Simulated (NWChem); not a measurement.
System: C₂H₈BFO; SMILES of its parts BF.O(C)C

```xyz
13

B      0.7978    -0.9897     0.2542
H      0.8478    -0.7929     1.4495
H      1.8216    -0.9030    -0.3795
F     -0.0819    -1.9666    -0.1436
C      0.7588     1.6481    -0.0280
O      0.0020     0.4588    -0.2920
C     -1.3730     0.5504     0.1210
H      0.7950     1.8472     1.0494
H      1.7634     1.4644    -0.4081
H      0.2977     2.4877    -0.5563
H     -1.8601     1.3493    -0.4457
H     -1.4313     0.7501     1.1976
H     -1.8173    -0.4160    -0.1073
```
Atoms are numbered in this order, from 1.

All runs: NWChem. All runs use the structure optimised with B3LYP/6-31G* (spherical d).

For level LDA (Slater exchange, PW92)/def2-SVP:

orbital gap (eV): 6.09

### Question
How do the values read with level revPBE/def2-SVP instead?

### Answer
The orbital gap (eV) is 6.43.
